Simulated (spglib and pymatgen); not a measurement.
An unreduced description of a crystal follows.

```
NdAl3(BO3)4
1.0
    5.19385     0.24571     2.92620
    1.70843    -3.10489     6.42254
    9.81847     0.10189    -5.27018
Al B Nd O
3 4 1 12
Direct
  0.87290   0.76258   0.95262
  0.65036   0.31821   0.06389
  0.09472   0.87385   0.50825
  0.53142   0.87640   0.56644
  0.76418   0.31821   0.45006
  0.32237   0.76002   0.00825
  0.20599   0.31821   0.00825
  0.20599   0.31821   0.50825
  0.61553   0.31821   0.59871
  0.30525   0.96622   0.53530
  0.25126   0.11958   0.28257
  0.97737   0.72775   0.41779
  0.21680   0.71349   0.12921
  0.02507   0.90867   0.00825
  0.70064   0.67020   0.88729
  0.35455   0.31821   0.85969
  0.76031   0.46677   0.15681
  0.34854   0.92293   0.73393
  0.50311   0.16965   0.00825
  0.41345   0.51684   0.48120
```

### Question
Find the space group, the conventional cell and the occupied Wyckoff positions.

### Answer
Trigonal, point group 32, Pearson symbol hR20; the primitive cell holds 20 atoms. Sites, in one of the equivalent choices of origin:

Space group R32, hexagonal axes (No. 155); a = 9.412 Å, b = 9.412 Å, c = 7.391 Å, α = 90.00°, β = 90.00°, γ = 120.00°

| atom | site | symmetry | x | y | z |
|---|---|---|---|---|---|
| Nd | 3a | 32 | 0.0000 | 0.0000 | 0.0000 |
| Al | 9d | .2 | 0.0000 | 0.4444 | 0.0000 |
| B | 9e | .2 | 0.4418 | 0.4418 | 0.5000 |
| B | 3b | 32 | 0.0000 | 0.0000 | 0.5000 |
| O | 18f | 1 | 0.1865 | 0.2196 | 0.1926 |
| O | 9e | .2 | 0.8514 | 0.8514 | 0.5000 |
| O | 9e | .2 | 0.5905 | 0.5905 | 0.5000 |

Coordinates from mp-7337 of the Materials Project (computed, not measured). Worked out with spglib and pymatgen to 0.01 Å.
